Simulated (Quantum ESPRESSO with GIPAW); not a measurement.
# K3SiNO3F6: reducing one 17O shielding tensor by hand

A GIPAW calculation (PBEsol, plane-wave PAW, Quantum ESPRESSO with GIPAW in a patched development version; no macroscopic shape term) gives this shielding tensor, in ppm and Cartesian axes, for one O site of K3SiNO3F6 (atom 21; bound to NK4; site symmetry mm2):

```
   -234.68       60.71        0.00
     60.71     -304.79        0.00
      0.00        0.00        6.52
```

The cell is the P6_3/mmc form of a database entry, atoms relaxed, static and at 0 K.

**Task.** Find the isotropic shielding, the principal values, span and skew, and the reduced anisotropy and asymmetry.

1. The isotropic value is a third of the trace: (-234.68 − 304.79 + 6.52) / 3 = -177.7 ppm.

2. Line positions depend to first order on the symmetric part alone, (σ + σᵀ)/2, which here differs from the tensor by rounding at most. Less the isotropic value it is

```
    -57.03       60.71        0.00
     60.71     -127.14        0.00
      0.00        0.00      184.17
```

3. For this traceless matrix D, let p = tr(D²)/6 = 10118 and q = det(D)/2 = 328291. With φ = arccos(q / p^(3/2)) / 3 = 23.73°, the eigenvalues are 2√p cos(φ + 120°·m): 184.2, -22.0 and -162.2. So σ11 = -339.8, σ22 = -199.6 and σ33 = 6.5 ppm.

4. Span Ω = σ33 − σ11 = 346.4 ppm. Skew κ = 3(σ_iso − σ22)/Ω = 0.19.

5. In the Haeberlen order, zz is the value farthest from σ_iso (6.5), yy the nearest (-199.6). The reduced anisotropy is σ_zz − σ_iso = 184.2 ppm and η = (σ_yy − σ_xx)/(σ_zz − σ_iso) = 0.76.

6. From the shielding alone, a static powder pattern of a rigid site is 346.4 ppm wide, with its peak 206.2 ppm from the most shielded edge; the quadrupolar coupling of this nucleus reshapes it and can swamp it.

Measured cost of this study's runs, whether or not they are used above (PBEsol, K3SiNO3F6, 28 atoms), all on 4 MPI ranks of Arm Neoverse V1, shared host:

| program | run | k-mesh | cutoff | wall time |
| --- | --- | --- | --- | --- |
| Quantum ESPRESSO's pw.x | SCF | 3×3×1 | 55 Ry | 2.1 min |
| Quantum ESPRESSO's pw.x | relaxation of atoms | 3×3×1 | 50 Ry | 15 min |
| Quantum ESPRESSO's pw.x | SCF | 4×4×2 | 55 Ry | 5.3 min |
| Quantum ESPRESSO's gipaw.x | NMR shieldings | 4×4×2 | 55 Ry | 74 min |

Each time is that of one step. Some steps read the files of earlier runs, which need not all be listed here.

[Banner, clock, file and message-heading lines were taken out of the pw.x and gipaw.x logs.]

[Logs are printed without paths, hosts, clocks, repeated set-up lines and the standing remarks that a program may print on its own settings, such as how far it seeks lower states.]

[Hosts, paths, dates, database ids (printed as entryN), source tags and the programs' standing remarks are cut or masked in the printed files.]

[This study's Quantum ESPRESSO runs used a patched development version (8.0dev).]
